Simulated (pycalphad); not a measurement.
Source of the numbers: pycalphad with the COST 507 light-alloy database (1999); pressure 1 atm. The database dates from 1999; later assessments differ in places, in temperatures and in the compounds included. Phase fractions are per mole of atoms. Kinetics are ignored, which matters at the lower temperatures.

Task: Give the equilibrium state of Y-28.6Cu (at.%) at 1250 K.

Result: 
```
T = 1250.00 K, P = 101325 Pa, N = 1 mol of atoms
G = -87414 J/mol, H = 24453 J/mol, S = 89.49 J/(mol K)  (SER reference)
chemical potentials (J/mol): Y -79187, Cu -107953
phase             fraction       x(Y)      x(Cu)
LIQUID              0.8973     0.6813     0.3187
HCP_A3              0.1027     1.0000   8.44e-07
```

Task: Give the equilibrium state of Y-28.6Cu (at.%) at 525 K.

Result: 
```
T = 525.00 K, P = 101325 Pa, N = 1 mol of atoms
G = -35630 J/mol, H = -6695 J/mol, S = 55.11 J/(mol K)  (SER reference)
chemical potentials (J/mol): Y -25219, Cu -61621
phase             fraction       x(Y)      x(Cu)
CUY                 0.5720     0.5000     0.5000
HCP_A3              0.4280     1.0000   3.36e-09
```

Database names, with the compositions (at.%) that they take in these runs: CUY: Y 50 Cu 50. HCP_A3 is hcp.
